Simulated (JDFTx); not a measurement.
An input for a modified build of JDFTx (Co(110), linear PCM (GLSSA13), water, 1 M NaF; bohr, hartree) and the course of its log:

```
lattice \
  6.6391936909 0.0000000000 0.0000000000 \
  0.0000000000 4.6946188891 0.0000000000 \
  0.0000000000 0.0000000000 39.6842486171
coords-type Lattice
ion Co 0.0000000000 0.0000000000 -0.1182993010 0
ion Co 0.5000000000 0.5000000000 -0.0591496510 0
ion Co 0.0000000000 0.0000000000 0.0000000000 0
ion Co 0.5000000000 0.5000000000 0.0591496510 0
ion Co 0.0000000000 0.0000000000 0.1182993010 0
ion-species pseudo/co_pbe_v1.2.upf
elec-cutoff 20 100
elec-ex-corr gga-PBE
coulomb-interaction Slab 001
coulomb-truncation-embed 0 0 0
kpoint-folding 8 10 1
elec-smearing Fermi 0.004
elec-n-bands 58
spintype z-spin
elec-initial-magnetization 8.5 no
initial-magnetic-moments Co 1.7 1.7 1.7 1.7 1.7
electronic-scf nIterations 100 energyDiffThreshold 1e-08 mixFraction 0.3
fluid LinearPCM
pcm-variant GLSSA13
fluid-solvent H2O
fluid-cation Na+ 1
fluid-anion F- 1
fluid-minimize nIterations 400 knormThreshold 1e-11
wavefunction read vac.wfns
elec-initial-eigenvals vac.eigenvals
dump-name f0.$VAR
dump End State Ecomponents EigStats BandEigs Forces ElecDensity IonicPositions Fillings Kpoints Dtot FluidDebug BoundCharge FluidDensity
```

```
[one cycle in 5 is shown, and the last three; fluid-solver lines are left out]
	FillingsUpdate:  mu: -0.150618067  nElectrons: 85.000000  magneticMoment: [ Abs: 9.79833  Tot: +9.00713 ]
SCF: Cycle:  0   F: -743.401288824287803   dF: +2.942e-04   |Residual|: 1.083e-02   |deigs|: 3.694e-05
	FillingsUpdate:  mu: -0.149282415  nElectrons: 85.000000  magneticMoment: [ Abs: 9.80070  Tot: +9.00748 ]
SCF: Cycle:  5   F: -743.401623139238723   dF: -5.525e-06   |Residual|: 2.002e-03   |deigs|: 2.739e-04
	FillingsUpdate:  mu: -0.148194806  nElectrons: 85.000000  magneticMoment: [ Abs: 9.80100  Tot: +9.00871 ]
SCF: Cycle: 10   F: -743.401628847626739   dF: +2.504e-08   |Residual|: 1.136e-04   |deigs|: 2.408e-04
	FillingsUpdate:  mu: -0.148138258  nElectrons: 85.000000  magneticMoment: [ Abs: 9.80110  Tot: +9.00958 ]
SCF: Cycle: 15   F: -743.401629033049858   dF: -1.046e-08   |Residual|: 7.596e-05   |deigs|: 4.471e-05
	FillingsUpdate:  mu: -0.148150719  nElectrons: 85.000000  magneticMoment: [ Abs: 9.80101  Tot: +9.00978 ]
SCF: Cycle: 20   F: -743.401629055725152   dF: -2.002e-09   |Residual|: 5.364e-05   |deigs|: 8.315e-05
	FillingsUpdate:  mu: -0.148127459  nElectrons: 85.000000  magneticMoment: [ Abs: 9.80103  Tot: +9.00984 ]
SCF: Cycle: 25   F: -743.401629049259327   dF: -1.208e-07   |Residual|: 1.032e-04   |deigs|: 7.175e-05
	FillingsUpdate:  mu: -0.148119918  nElectrons: 85.000000  magneticMoment: [ Abs: 9.80104  Tot: +9.00978 ]
SCF: Cycle: 30   F: -743.401629035764131   dF: +5.473e-09   |Residual|: 9.171e-05   |deigs|: 5.462e-05
	FillingsUpdate:  mu: -0.148157730  nElectrons: 85.000000  magneticMoment: [ Abs: 9.80104  Tot: +9.00977 ]
SCF: Cycle: 35   F: -743.401628996065938   dF: +3.809e-08   |Residual|: 1.485e-04   |deigs|: 2.694e-05
	FillingsUpdate:  mu: -0.148161223  nElectrons: 85.000000  magneticMoment: [ Abs: 9.80104  Tot: +9.00977 ]
SCF: Cycle: 40   F: -743.401628894174678   dF: +1.621e-07   |Residual|: 2.401e-04   |deigs|: 4.346e-05
	FillingsUpdate:  mu: -0.148136717  nElectrons: 85.000000  magneticMoment: [ Abs: 9.80104  Tot: +9.00976 ]
SCF: Cycle: 45   F: -743.401629061146082   dF: -5.781e-10   |Residual|: 3.346e-05   |deigs|: 1.491e-05
	FillingsUpdate:  mu: -0.148145480  nElectrons: 85.000000  magneticMoment: [ Abs: 9.80104  Tot: +9.00976 ]
SCF: Cycle: 50   F: -743.401629012790636   dF: +4.475e-08   |Residual|: 1.195e-04   |deigs|: 1.394e-05
	FillingsUpdate:  mu: -0.148132128  nElectrons: 85.000000  magneticMoment: [ Abs: 9.80104  Tot: +9.00976 ]
SCF: Cycle: 55   F: -743.401629039977479   dF: +1.661e-08   |Residual|: 1.141e-04   |deigs|: 1.319e-05
	FillingsUpdate:  mu: -0.148124263  nElectrons: 85.000000  magneticMoment: [ Abs: 9.80104  Tot: +9.00976 ]
SCF: Cycle: 60   F: -743.401629021330564   dF: +1.408e-08   |Residual|: 1.348e-04   |deigs|: 1.505e-05
	FillingsUpdate:  mu: -0.148141705  nElectrons: 85.000000  magneticMoment: [ Abs: 9.80104  Tot: +9.00976 ]
SCF: Cycle: 65   F: -743.401629038622900   dF: +2.361e-08   |Residual|: 8.788e-05   |deigs|: 1.710e-05
	FillingsUpdate:  mu: -0.148141457  nElectrons: 85.000000  magneticMoment: [ Abs: 9.80104  Tot: +9.00976 ]
SCF: Cycle: 70   F: -743.401628774166056   dF: +2.897e-07   |Residual|: 3.792e-04   |deigs|: 1.159e-05
	FillingsUpdate:  mu: -0.148159063  nElectrons: 85.000000  magneticMoment: [ Abs: 9.80104  Tot: +9.00976 ]
SCF: Cycle: 75   F: -743.401628901620370   dF: +1.496e-07   |Residual|: 2.280e-04   |deigs|: 4.576e-05
	FillingsUpdate:  mu: -0.148131419  nElectrons: 85.000000  magneticMoment: [ Abs: 9.80104  Tot: +9.00976 ]
SCF: Cycle: 80   F: -743.401629058308345   dF: +1.959e-09   |Residual|: 5.847e-05   |deigs|: 7.208e-06
	FillingsUpdate:  mu: -0.148149473  nElectrons: 85.000000  magneticMoment: [ Abs: 9.80104  Tot: +9.00976 ]
SCF: Cycle: 85   F: -743.401628995908482   dF: +5.728e-08   |Residual|: 1.375e-04   |deigs|: 2.154e-05
	FillingsUpdate:  mu: -0.148135281  nElectrons: 85.000000  magneticMoment: [ Abs: 9.80104  Tot: +9.00976 ]
SCF: Cycle: 90   F: -743.401629055208787   dF: +2.349e-09   |Residual|: 5.000e-05   |deigs|: 6.340e-06
	FillingsUpdate:  mu: -0.148126206  nElectrons: 85.000000  magneticMoment: [ Abs: 9.80104  Tot: +9.00976 ]
SCF: Cycle: 95   F: -743.401629048582663   dF: +5.154e-09   |Residual|: 8.633e-05   |deigs|: 1.256e-05
	FillingsUpdate:  mu: -0.148139392  nElectrons: 85.000000  magneticMoment: [ Abs: 9.80104  Tot: +9.00976 ]
SCF: Cycle: 97   F: -743.401629061132098   dF: -8.173e-08   |Residual|: 2.540e-05   |deigs|: 7.767e-06
	FillingsUpdate:  mu: -0.148132605  nElectrons: 85.000000  magneticMoment: [ Abs: 9.80104  Tot: +9.00976 ]
SCF: Cycle: 98   F: -743.401629063842847   dF: -2.711e-09   |Residual|: 1.539e-05   |deigs|: 6.728e-06
	FillingsUpdate:  mu: -0.148130035  nElectrons: 85.000000  magneticMoment: [ Abs: 9.80104  Tot: +9.00976 ]
SCF: Cycle: 99   F: -743.401628667761656   dF: +3.961e-07   |Residual|: 4.234e-04   |deigs|: 7.876e-06
SCF: None of the convergence criteria satisfied after 100 iterations.
IonicMinimize: Iter:   0  F: -743.401628667761656  |grad|_K:  0.000e+00
IonicMinimize: Converged (|grad|_K<1.000000e-04).
```

This run gave no converged result. The loop ran out of cycles short of its threshold. It has stalled and not diverged: the last ten energies span 4e-07 Ha, so the total is near its end, but levels, forces and charges aren't shown converged.
